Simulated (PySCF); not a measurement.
Gas-phase reaction: 3 AlH₂Cl + 4 C₂H₃ (vinyl) = 2 AlH(CH₃)₂ + AlCl₃ + 2 C₂H₂ (acetylene)

Computed with PySCF and rigid-rotor harmonic-oscillator thermochemistry at 1 bar. † marks an energy on the PBE0/def2-TZVP geometry and frequencies; other levels use their own. 6-31G* has spherical d functions here. Open shells (unrestricted): C₂H₃ (vinyl) (multiplicity 2); the rest are closed-shell singlets. B3LYP is the form with VWN-RPA correlation. Methyl groups turn as free rotors in AlH(CH₃)₂. AlH₂Cl, AlH(CH₃)₂: computed as isolated molecules; such fragments, hydroxides, amides, oligomers or adducts are transient or little studied in the gas. The harmonic model lacks anharmonicity and excited electronic states, which grow with temperature; levels with a mode under 35 cm⁻¹ are left out.

```csv
level,"ΔE electronic, kJ","ΔH°(298 K), kJ","ΔS°(298 K), J/K","ΔG°(800 K), kJ"
B3LYP/6-31G*,-916,-862,-357,-579
BLYP/def2-TZVP†,-903,-850,-358,-566
PBE/def2-SVP,-951,-897,-358,-613
PBE/def2-TZVP†,-958,-905,-358,-621
PBE0/def2-SVP†,-953,-900,-358,-616
PBE0/def2-TZVP,-959,-906,-358,-622
LDA/def2-TZVP†,-1090,-1037,-358,-753
ωB97M-V/def2-TZVP†,-1012,-959,-358,-675
ωB97X-V/def2-TZVP†,-995,-942,-358,-658
```
ΔH° is lowest at LDA/def2-TZVP† and highest at BLYP/def2-TZVP†. No reference value is set beside these.
